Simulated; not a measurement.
**What each level gives and costs: K2SnS3 (P1, 12 atoms in the cell)**

Cell: a = 6.7720 Å, b = 7.4852 Å, c = 8.2602 Å, α = 75.60°, β = 73.06°, γ = 66.94°.

Program: an electronic-structure code, default PAW files made with PBE; each row names its functional.

Base settings: basis.ecutwfc = 420 eV; kpoints.mp_grid.grid = 2 2 2; hamiltonian.xc = pbe0; hamiltonian.pseudopotentials = {kind: paw} (the program's default PAW files); scf.occupations.method = fixed.

Differences are taken from PBE0, a reference of convenience: it is no measurement, and no ranking of the functionals follows.

Core times come from one kind of shared machine and are given to one figure; runs under 30 s give none.

The starting cell comes from a database of computed structures (which also holds hypothetical and non-ambient phases and stackings), without a prior relaxation at this level. Its atoms were displaced at random from the sites of space group no. 2. In the base run, forces exceed 1 eV/Å. The program's pressure includes its estimate of the finite-basis (Pulay) stress.

```csv
level,gap on the mesh less reference (eV),pressure less reference (GPa),largest difference in the force on any atom (eV/Å),core time / reference (rough)
PBEsol,-1.886,-0.33,0.266,–
HSE06,-0.717,0.08,0.020,1
PBE0,0.000,0.00,0.000,1
```

PBEsol ran in under 30 s, against roughly 600 s for PBE0.

Keys are those of the program.
